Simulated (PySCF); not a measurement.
Gas-phase reaction: 2 AlH3 + C5H8 (cyclic) + 2 CHF2 = 2 Al(CH3)F2 + 5 CH2

Method: PySCF energies plus ideal-gas RRHO corrections (1 bar). † marks an energy on the PBE0/def2-TZVP geometry and frequencies; other levels use their own. MP2 and CCSD(T) freeze the core. 6-31G* has spherical d functions here. Open shells (unrestricted): CHF2 (multiplicity 2), CH2 (multiplicity 3); the rest are closed-shell singlets. B3LYP is the form with VWN-RPA correlation. Methyl groups turn as free rotors in Al(CH3)F2. AlH3, CHF2, Al(CH3)F2: computed as isolated molecules; such fragments, hydroxides, amides, oligomers or adducts are transient or little studied in the gas. MP2 isn't extrapolated to the basis-set limit; its ΔH°(298 K) is 460.2 kJ in def2-SVP and 436.6 kJ in def2-TZVPP. CCSD(T) isn't extrapolated to the basis-set limit. The harmonic model lacks anharmonicity and excited electronic states, which grow with temperature; levels with a mode under 35 cm⁻¹ are left out.

```
level               ΔE electronic, kJ  ΔH°(298 K), kJ  ΔS°(298 K), J/K  ΔG°(2500 K), kJ
------------------  -----------------  --------------  ---------------  ---------------
B3LYP/def2-TZVP†                  514             476              380             -505
CCSD(T)/def2-SVP†                 520             483              380             -499
HF/6-31G*                          22             -24              380            -1021
HF/def2-TZVP†                     -11             -49              380            -1031
M06-2X/def2-TZVP†                 463             425              380             -557
MP2/def2-SVP†                     498             460              380             -522
PBE/def2-SVP                      704             671              381             -306
PBE/def2-TZVP†                    607             570              380             -412
PBE0/def2-SVP†                    632             594              380             -388
LDA/def2-TZVP†                    877             839              380             -143
ωB97M-V/def2-TZVP†                553             516              380             -466
```
ΔH° is lowest at HF/def2-TZVP† and highest at LDA/def2-TZVP†. No reference value is set beside these.
